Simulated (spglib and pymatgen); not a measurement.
**ScF₃ structure problem**

Consider the following.

```
CELL_PARAMETERS angstrom
      2.87273     1.65857     2.35612
     -2.87273     1.65857     2.35612
      0.00000    -3.31714     2.35612
ATOMIC_POSITIONS crystal
  Sc 0.00000 0.00000 0.00000
  F  0.50000 0.98843 0.01157
  F  0.01157 0.50000 0.98843
  F  0.98843 0.01157 0.50000
```

Question: Determine the space group and list the independent atoms.

Answer: Trigonal, point group 32, Pearson symbol hR4; the primitive cell holds 4 atoms. Sites, in one of the equivalent choices of origin:

Space group R32, hexagonal axes (No. 155); a = 5.7455 Å, b = 5.7455 Å, c = 7.0684 Å, α = 90.00°, β = 90.00°, γ = 120.00°

| atom | site | symmetry | x | y | z |
|---|---|---|---|---|---|
| Sc | 3a | 32 | 0.0000 | 0.0000 | 0.0000 |
| F | 9e | .2 | 0.5116 | 0.5116 | 0.5000 |

Structure: Materials Project mp-559092, relaxed with DFT. Analysis: spglib and pymatgen, 0.01 Å.
